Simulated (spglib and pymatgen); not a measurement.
**Ni3H2Se3O10 in P-1**

Space group P-1 (No. 2); a = 8.0959 Å, b = 8.2212 Å, c = 8.5073 Å, α = 69.83°, β = 62.91°, γ = 68.04°

```
atom  site  symmetry       x       y       z
----  ----  --------  ------  ------  ------
Ni      1a        -1  0.0000  0.0000  0.0000
Ni      1h        -1  0.5000  0.5000  0.5000
Ni      2i         1  0.6533  0.0369  0.8025
Ni      2i         1  0.2900  0.1332  0.6092
H       2i         1  0.0612  0.1888  0.4045
H       2i         1  0.9651  0.1236  0.3133
Se      2i         1  0.5692  0.2364  0.2365
Se      2i         1  0.2037  0.3318  0.9390
Se      2i         1  0.1733  0.6702  0.2983
O       2i         1  0.0875  0.1298  0.3064
O       2i         1  0.1951  0.8605  0.1201
O       2i         1  0.1353  0.2118  0.8529
O       2i         1  0.5942  0.8269  0.0249
O       2i         1  0.3034  0.7141  0.3869
O       2i         1  0.4464  0.3105  0.4384
O       2i         1  0.7938  0.1034  0.2425
O       2i         1  0.4640  0.0525  0.3296
O       2i         1  0.0567  0.2722  0.5456
O       2i         1  0.7071  0.5122  0.2433
```

Task: Generate every atomic position in the conventional cell.

Result: 36 atoms, in fractional coordinates:

| atom | x | y | z |
|---|---|---|---|
| Ni | 0.0000 | 0.0000 | 0.0000 |
| Ni | 0.5000 | 0.5000 | 0.5000 |
| Ni | 0.3467 | 0.9631 | 0.1975 |
| Ni | 0.6533 | 0.0369 | 0.8025 |
| Ni | 0.2900 | 0.1332 | 0.6092 |
| Ni | 0.7100 | 0.8668 | 0.3908 |
| H | 0.0612 | 0.1888 | 0.4045 |
| H | 0.9388 | 0.8112 | 0.5955 |
| H | 0.0349 | 0.8764 | 0.6867 |
| H | 0.9651 | 0.1236 | 0.3133 |
| Se | 0.4308 | 0.7636 | 0.7635 |
| Se | 0.5692 | 0.2364 | 0.2365 |
| Se | 0.2037 | 0.3318 | 0.9390 |
| Se | 0.7963 | 0.6682 | 0.0610 |
| Se | 0.1733 | 0.6702 | 0.2983 |
| Se | 0.8267 | 0.3298 | 0.7017 |
| O | 0.0875 | 0.1298 | 0.3064 |
| O | 0.9125 | 0.8702 | 0.6936 |
| O | 0.1951 | 0.8605 | 0.1201 |
| O | 0.8049 | 0.1395 | 0.8799 |
| O | 0.1353 | 0.2118 | 0.8529 |
| O | 0.8647 | 0.7882 | 0.1471 |
| O | 0.4058 | 0.1731 | 0.9751 |
| O | 0.5942 | 0.8269 | 0.0249 |
| O | 0.3034 | 0.7141 | 0.3869 |
| O | 0.6966 | 0.2859 | 0.6131 |
| O | 0.4464 | 0.3105 | 0.4384 |
| O | 0.5536 | 0.6895 | 0.5616 |
| O | 0.2062 | 0.8966 | 0.7575 |
| O | 0.7938 | 0.1034 | 0.2425 |
| O | 0.4640 | 0.0525 | 0.3296 |
| O | 0.5360 | 0.9475 | 0.6704 |
| O | 0.0567 | 0.2722 | 0.5456 |
| O | 0.9433 | 0.7278 | 0.4544 |
| O | 0.2929 | 0.4878 | 0.7567 |
| O | 0.7071 | 0.5122 | 0.2433 |

Structure: Materials Project mp-24540, relaxed with DFT. By spglib and pymatgen, symprec 0.01 Å.
